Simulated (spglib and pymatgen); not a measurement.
# AlAg: one structure

The cell below is in an arbitrary setting: basis, origin, orientation and order of atoms are not standard.

```cif
data_AgAl
_chemical_formula_sum 'Ag1 Al1'
_space_group_name_H-M_alt 'P 1'
_space_group_IT_number 1
_cell_length_a 2.92639
_cell_length_b 5.30729
_cell_length_c 2.92639
_cell_angle_alpha 123.462
_cell_angle_beta 60.000
_cell_angle_gamma 106.003
loop_
_space_group_symop_operation_xyz
  'x, y, z'
loop_
_atom_site_label
_atom_site_type_symbol
_atom_site_fract_x
_atom_site_fract_y
_atom_site_fract_z
_atom_site_occupancy
Ag1 Ag 0.26633 0.84733 0.17672 1
Al1 Al 0.59967 0.34733 0.01005 1
```

Problem. Find the space group, the conventional cell and the occupied Wyckoff positions.

Solution. Hexagonal, point group -6m2, Pearson symbol hP2; the primitive cell holds 2 atoms. Sites, in one of the equivalent choices of origin:

Space group P-6m2 (No. 187); a = 2.9264 Å, b = 2.9264 Å, c = 4.4276 Å, α = 90.00°, β = 90.00°, γ = 120.00°

```json
[
 {"atom": "Al", "site": "1b", "symmetry": "-6m2", "x": "0.0000", "y": "0.0000", "z": "0.5000"},
 {"atom": "Ag", "site": "1e", "symmetry": "-6m2", "x": "0.6667", "y": "0.3333", "z": "0.0000"}
]
```

Coordinates from mp-1228901 of the Materials Project (computed, not measured). Worked out with spglib and pymatgen to 0.01 Å.
